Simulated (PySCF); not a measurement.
Gas-phase reaction: HBr + SiH2 → SiH3Br

Method: PySCF energies (xtb for GFN2) plus ideal-gas RRHO corrections (1 bar). 'Table' is the NASA 1993 thermochemical table (part measured, part estimated). † marks an energy on the PBE0/def2-TZVP geometry and frequencies; other levels use their own. 6-31G* has spherical d functions here. All species are closed-shell singlets. B3LYP is the form with VWN-RPA correlation. Br: all electrons, no relativistic terms. For this reaction the table lies outside the span of B3LYP, CCSD(T), M06-2X, MP2, PBE0, r2SCAN, ωB97M-V, ωB97X-V in their largest bases here; which side is off was not settled. The harmonic model lacks anharmonicity and excited electronic states, which grow with temperature; levels with a mode under 35 cm⁻¹ are left out. The table's entry may be an old estimate for SiH2, SiH3Br (not checked at source).

ΔH° and ΔS° at 298 K: table -287 kJ, -144 J/K; B3LYP/6-31G* -301 kJ, -144 J/K; GFN2-xTB -339 kJ, -141 J/K; HF/def2-TZVP† -307 kJ, -144 J/K.

**Question.** With the heat capacities included, give log10 K at 500, 600, 800, 1200, 1400 K for each.

**Answer.** 
```tsv
T (K)	table	B3LYP/6-31G*	GFN2-xTB	HF/def2-TZVP†
500	22.4	23.9	28.0	24.5
600	17.4	18.7	22.1	19.2
800	11.1	12.1	14.8	12.5
1200	4.8	5.6	7.5	5.8
1400	3.0	3.7	5.4	4.0
```
Ten kJ in ΔG° is worth 1.04 decades in K at 500 K and 0.37 at 1400 K. Holding ΔH° and ΔS° at their 298 K values would give 3.2 (table), 3.7 (B3LYP/6-31G*), 5.3 (GFN2-xTB) at 1400 K.
